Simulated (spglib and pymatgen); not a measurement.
## CaSmAl4: a form to analyse

A powder of CaSmAl4 is cubic.

Simulated powder pattern, Cu Kα, λ = 1.54184 Å (kinematic, ideal powder, no thermal factors, no anomalous dispersion; the 18 strongest lines at most, above 1 %, up to 2θ = 90°):

```
2θ (°)  I/Imax (%)
------  ----------
19.24           49
22.25           25
31.67           69
37.33          100
39.05           16
45.40          2.4
49.74           13
51.12           12
56.41           26
60.18           32
66.16           19
69.61          9.6
70.75          5.7
75.21           11
78.50           11
79.58          6.2
87.11          5.5
88.17          2.7
```

Q: Assign Miller indices and find the cell.

A: With 1/d² = (h² + k² + l²)/a², the values of sin²θ stand in the ratios 3 : 4 : 8 : 11 : 12 : 16 : 19 : 20 : 24 : 27 : 32 : 35 : 36 : 40 : 43 : 44 : 51 : 52. Centring F, a = b = c = 7.990 Å, α = β = γ = 90.00°. Lines: 19.24° (111), 22.25° (200), 31.67° (220), 37.33° (311), 39.05° (222), 45.40° (400), 49.74° (331), 51.12° (420), 56.41° (422), 60.18° (511)+(333), 66.16° (440), 69.61° (531), 70.75° (442)+(600), 75.21° (620), 78.50° (533), 79.58° (622), 87.11° (711)+(551), 88.17° (640). The structure behind the pattern has space group F-43m (No. 216); the lines alone need not fix it.

The structure is the DFT-relaxed one (GGA, GGA+U or r2SCAN) of Materials Project entry mp-1227030. Worked out with spglib and pymatgen to 0.01 Å.
